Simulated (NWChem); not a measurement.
```
            SMILES   formula       geometry optimised at
-  ---------------  --------  --------------------------
A     [SiH3]C1OCO1  C2H6O2Si               PBE0/def2-SVP
B        O[SiH2]NC   CH7NOSi  B3LYP/6-31G* (spherical d)
C  C(C)(=O)O[SiH3]  C2H6O2Si               PBE0/def2-SVP
D        CO[SiH2]N   CH7NOSi  B3LYP/6-31G* (spherical d)
```

Problem. Rank by dipole moment, lowest first, as NWChem gives it at PBE/def2-SVP. Flexible species stand in one conformer each, which need not be the lowest.

Solution. A (0.29 D), D (0.64 D), C (1.56 D), B (2.17 D)
